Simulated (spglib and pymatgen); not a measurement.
```
CELL_PARAMETERS angstrom
     -6.58934     6.58934     3.09605
      6.58934    -6.58934     3.09605
      6.58934     6.58934    -3.09605
ATOMIC_POSITIONS crystal
  Tl 0.22938 0.92052 0.14990
  Tl 0.77062 0.07948 0.85010
  Tl 0.92052 0.77062 0.69114
  Tl 0.07948 0.22938 0.30886
  Tl 0.27062 0.42052 0.69114
  Tl 0.72938 0.57948 0.30886
  Tl 0.57948 0.27062 0.85010
  Tl 0.42052 0.72938 0.14990
  Te 0.25000 0.25000 0.00000
  Te 0.75000 0.75000 0.00000
  Te 0.50000 0.00000 0.50000
  Te 0.00000 0.50000 0.50000
  Te 0.16235 0.66235 0.82470
  Te 0.83765 0.33765 0.17530
  Te 0.66235 0.83765 0.50000
  Te 0.33765 0.16235 0.50000
```

Give the reciprocal lattice vectors (with 2π) and the volume of the Brillouin zone.

rows in 1/Å:
```
0.0000  0.4768  1.0147
0.4768  0.0000  1.0147
0.4768  0.4768  0.0000
```

Zone volume 0.4613 Å⁻³.

How many irreducible k-points remain of a Γ-centred 4×4×4 mesh, with time reversal?

13 of 64.

Coordinates from mp-2081 of the Materials Project (computed, not measured). (spglib and pymatgen; tolerance 0.01 Å.)
